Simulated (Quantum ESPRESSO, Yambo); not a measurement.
Quasiparticle gap of K2HgO2

```xyz
5
Lattice="-1.9528 1.9528 7.0009 1.9528 -1.9528 7.0009 1.9528 1.9528 -7.0009" Properties=species:S:1:pos:R:3 pbc="T T T"
O      0.0000     0.0000    12.0146
O      0.0000     0.0000     1.9873
K      0.0000     0.0000     9.3735
K      0.0000     0.0000     4.6283
Hg     0.0000     0.0000     0.0000
```

The geometry is that of Materials Project entry mp-5860, symmetrised and not relaxed again.

Starting point: PBEsol (Quantum ESPRESSO, PseudoDojo norm-conserving, 84 Ry, no spin-orbit coupling). G0W0 in Yambo: 4×4×4 Γ-centred k mesh, bands 5 to 121 and a 6 Ry block in the screening, 121 bands in G with the Bruneval-Gonze terminator, plasmon pole fitted at 27.2 eV.

The PBEsol gap along the band path is 2.14 eV and the PBEsol gap between the mesh's edge points (Γ → Γ) comes out as 2.14 eV. The G0W0 gap between the same points comes out as 4.10 eV. The smallest G0W0 gap among all computed states (the edges move to other k points) is 3.82 eV.

```json
[
 {"k point": "Γ", "band": "VB", "E PBEsol (eV)": "0.00", "E QP (eV)": "-0.85", "shift (eV)": "-0.85", "Z": "0.78"},
 {"k point": "Γ", "band": "CB", "E PBEsol (eV)": "2.14", "E QP (eV)": "3.25", "shift (eV)": "1.11", "Z": "0.84"},
 {"k point": "N", "band": "VB", "E PBEsol (eV)": "-0.29", "E QP (eV)": "-1.16", "shift (eV)": "-0.87", "Z": "0.78"},
 {"k point": "N", "band": "CB", "E PBEsol (eV)": "2.18", "E QP (eV)": "2.97", "shift (eV)": "0.79", "Z": "0.85"}
]
```

Energies count from the PBEsol valence-band maximum.

Nearest settings tried, and what they do to the gap: 97 bands in W, 97 bands in G: +12 meV; 3 Ry block (63 vectors against 175): +67 meV; 2×2×2 mesh: -34 meV. So the settings aren't converged at that level.

Spin-orbit coupling is left out, which matters for elements this heavy: edges can move by tenths of an eV.
